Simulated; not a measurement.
Dissociation curve of CH (cation, charge +1), singlet.

- CASSCF(4,5)/cc-pVQZ
- RCCSD = CCSD on RHF/cc-pVQZ, frozen core run with an electronic-structure code

The active space was taken from AVAS on the full valence shells. The lowest solution found at each distance is kept, so the active orbitals can change their character along the curve. Natural occupation numbers of the active orbitals and the T1 diagnostic of RCCSD:

```json
[
 {"R / Å": "0.85", "occupations": "1.99 1.86 0.07 0.07 0.01", "T1": "0.009"},
 {"R / Å": "0.92", "occupations": "1.99 1.86 0.07 0.07 0.01", "T1": "0.009"},
 {"R / Å": "0.96", "occupations": "1.99 1.86 0.07 0.07 0.01", "T1": "0.010"},
 {"R / Å": "1.03", "occupations": "1.99 1.86 0.07 0.07 0.01", "T1": "0.010"},
 {"R / Å": "1.09", "occupations": "1.98 1.86 0.07 0.07 0.02", "T1": "0.010"},
 {"R / Å": "1.10", "occupations": "1.98 1.86 0.07 0.07 0.02", "T1": "0.010"},
 {"R / Å": "1.14", "occupations": "1.98 1.87 0.07 0.07 0.02", "T1": "0.011"},
 {"R / Å": "1.17", "occupations": "1.98 1.87 0.07 0.07 0.02", "T1": "0.011"},
 {"R / Å": "1.18", "occupations": "1.98 1.87 0.07 0.07 0.02", "T1": "0.011"},
 {"R / Å": "1.26", "occupations": "1.97 1.87 0.07 0.07 0.03", "T1": "0.012"},
 {"R / Å": "1.33", "occupations": "1.96 1.87 0.06 0.06 0.04", "T1": "0.013"},
 {"R / Å": "1.43", "occupations": "1.95 1.87 0.06 0.06 0.05", "T1": "0.014"},
 {"R / Å": "1.56", "occupations": "1.94 1.86 0.08 0.06 0.06", "T1": "0.017"},
 {"R / Å": "1.71", "occupations": "1.92 1.85 0.11 0.06 0.06", "T1": "0.022"},
 {"R / Å": "1.87", "occupations": "1.91 1.81 0.17 0.06 0.06", "T1": "0.029"},
 {"R / Å": "2.05", "occupations": "1.91 1.75 0.24 0.05 0.05", "T1": "0.041"},
 {"R / Å": "2.32", "occupations": "1.91 1.62 0.37 0.05 0.05", "T1": "—"},
 {"R / Å": "2.49", "occupations": "1.91 1.53 0.47 0.05 0.05", "T1": "—"},
 {"R / Å": "2.79", "occupations": "1.90 1.37 0.62 0.05 0.05", "T1": "—"}
]
```

Dashes: no converged value, or the column stops at the first point that the program doubted or that broke a chosen test of continuity, which isn't proof of a fault.

The T1 diagnostic of CCSD on the restricted reference of RCCSD exceeds 0.045 at 2.32 to 4.50 Å.
